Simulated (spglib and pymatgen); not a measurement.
```cif
data_Ag6Au2
_chemical_formula_sum 'Ag6 Au2'
_space_group_name_H-M_alt 'P63/mmc'
_space_group_IT_number 194
_space_group_name_Hall '-P 6c 2c'
_cell_length_a 5.83403
_cell_length_b 5.83403
_cell_length_c 4.73081
_cell_angle_alpha 90.000
_cell_angle_beta 90.000
_cell_angle_gamma 120.000
loop_
_atom_site_label
_atom_site_type_symbol
_atom_site_symmetry_multiplicity
_atom_site_Wyckoff_symbol
_atom_site_fract_x
_atom_site_fract_y
_atom_site_fract_z
_atom_site_occupancy
Ag1 Ag 6 h 0.16641 0.33281 0.25000 1
Au1 Au 2 d 0.66667 0.33333 0.25000 1
```

**Question.** Which lines does a powder of this crystal give with Ag Kα radiation (λ = 0.560885 Å)?

**Answer.** Simulated powder pattern, Ag Kα, λ = 0.560885 Å (kinematic, ideal powder, no thermal factors, no anomalous dispersion; the 30 strongest lines at most, above 1 %, up to 2θ = 30°):

```tsv
2θ (°)	d (Å)	I/Imax (%)	hkl
6.36	5.052	2.7	(1 0 -1 0)
9.32	3.453	7.4	(1 0 -1 1)
11.03	2.917	3.3	(1 1 -2 0)
12.75	2.526	23	(2 0 -2 0)
13.62	2.365	26	(0002)
14.46	2.228	100	(2 0 -2 1)
17.56	1.837	2.2	(1 1 -2 2)
18.22	1.771	3.0	(2 1 -3 1)
18.69	1.727	16	(2 0 -2 2)
21.47	1.505	1.0	(1 0 -1 3)
22.17	1.459	19	(2 2 -4 0)
23.59	1.372	1.0	(3 0 -3 2)
24.10	1.344	1.5	(3 1 -4 1)
24.20	1.338	22	(2 0 -2 3)
25.66	1.263	3.1	(4 0 -4 0)
26.11	1.241	23	(2 2 -4 2)
26.57	1.220	17	(4 0 -4 1)
26.67	1.216	1.1	(2 1 -3 3)
27.43	1.183	3.3	(0004)
29.16	1.114	4.1	(4 0 -4 2)
```

Coordinates from mp-1183205 of the Materials Project (computed, not measured). Worked out with spglib and pymatgen to 0.01 Å.
